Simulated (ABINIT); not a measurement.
Input and output of a self-consistent single point for LiH (I4mm, 2 atoms in the cell) (ABINIT).

Computed with PBE, PAW (JTH v2.0 PBE PAW) (plane waves; ABINIT).

The change in words: 1 x 1 x 1 supercell, one H atom moved by 0.02 angstrom along z. Reference geometry:
```
LiH
1.0
    0.00000     2.05020     2.05020
    2.05020     0.00000     2.05020
    2.05020     2.05020     0.00000
Li H
1 1
Cartesian
  0.00000   0.00000   0.00000
  2.05020   2.05020   2.05020
```

Reference input (self-consistent single point, DFT, PBE, plane waves, PAW (JTH v2.0 PBE PAW)): pseudos = [Li.GGA_PBE-JTH.xml, H.GGA_PBE-JTH.xml]; ecut = 30 Ha; pawecutdg = 60 Ha; occopt = 3; tsmear = 0.05 eV; ngkpt = 10 10 10; nshiftk = 1; shiftk = 0 0 0; potentials = JTH v2.0 PBE PAW; nband = 7; kptopt = 1; nstep = 50. This run's input differs from it in these lines:

```diff
@@ -14,3 +14,3 @@
          0.0000000000    0.0000000000    0.0000000000
-         2.0502000000    2.0502000000    2.0502000000
+         2.0502000000    2.0502000000    2.0702017512
       Angstrom
```

Output, abridged:

```
--- !BeginCycle
solver: {iscf: 17, nstep: 50, nline: 4, wfoptalg: 10, }
tolerances: {toldfe: 1.00E-09, }
...

     iter   Etot(hartree)      deltaE(h)  residm     nres2
 ETOT  1  -7.9060840348556    -7.906E+00 3.868E+00 4.708E+00
 ETOT  2  -8.1371549269153    -2.311E-01 3.425E-02 8.053E-01
 ETOT  3  -8.1353780701644     1.777E-03 7.553E-02 4.590E-02
 ETOT  4  -8.1354025917591    -2.452E-05 1.917E-03 6.766E-03
 ETOT  5  -8.1354208300564    -1.824E-05 9.552E-04 2.423E-04
 ETOT  6  -8.1354217872050    -9.571E-07 6.519E-04 1.457E-05
 ETOT  7  -8.1354217930039    -5.799E-09 1.818E-04 3.130E-07
 ETOT  8  -8.1354217932333    -2.294E-10 6.714E-05 1.527E-08
 ETOT  9  -8.1354217932050     2.828E-11 3.985E-05 3.318E-09
 At SCF step    9, etot is converged :
  for the second time, diff in etot=  2.828E-11 < toldfe=  1.000E-09

 Cartesian components of stress tensor (hartree/bohr^3)
  sigma(1 1)=  7.37936278E-05  sigma(3 2)=  0.00000000E+00
  sigma(2 2)=  7.37936278E-05  sigma(3 1)=  0.00000000E+00
  sigma(3 3)=  7.28282982E-05  sigma(2 1)=  0.00000000E+00

 ----iterations are completed or convergence reached----

 reduced coordinates (array xred) for    2 atoms
       0.000000000000      0.000000000000      0.000000000000
       0.504878000000      0.504878000000      0.495122000000
 cartesian forces (eV/Angstrom) at end:
    1     -0.00000000000000    -0.00000000000000     0.01748505090393
    2      0.00000000000000     0.00000000000000    -0.01748505090393
 frms,max,avg= 1.0094999E-02 1.7485051E-02   0.000E+00  0.000E+00 -1.884E-04 e/A
   [... lines left out ...]
 Fermi (or HOMO) energy (hartree) =   0.02219   Average Vxc (hartree)=  -0.29635
   [... lines left out ...]
'-kT*entropy'       :  4.33323431872530E-17
total_energy        : -8.13542181282494E+00
total_energy_eV     : -2.21376085811796E+02
...

-Cartesian components of stress tensor (GPa)         [Pressure= -2.1616E+00 GPa]
- sigma(1 1)=  2.17108312E+00  sigma(3 2)=  0.00000000E+00
- sigma(2 2)=  2.17108312E+00  sigma(3 1)=  0.00000000E+00
- sigma(3 3)=  2.14268215E+00  sigma(2 1)=  0.00000000E+00

 Calculation completed.
```

The run converged in 9 iterations. 

The starting cell has typed, rounded lattice constants, without a prior relaxation at this level. Its lattice was rescaled by up to half a per cent. For this run, on top of that: 1 x 1 x 1 supercell, one H atom moved by 0.02 angstrom along z.

These are the values that this program gave, and no reference: the one-centre exchange-correlation terms come from a truncated expansion.

Cost on one core of a shared machine: roughly 40 s.
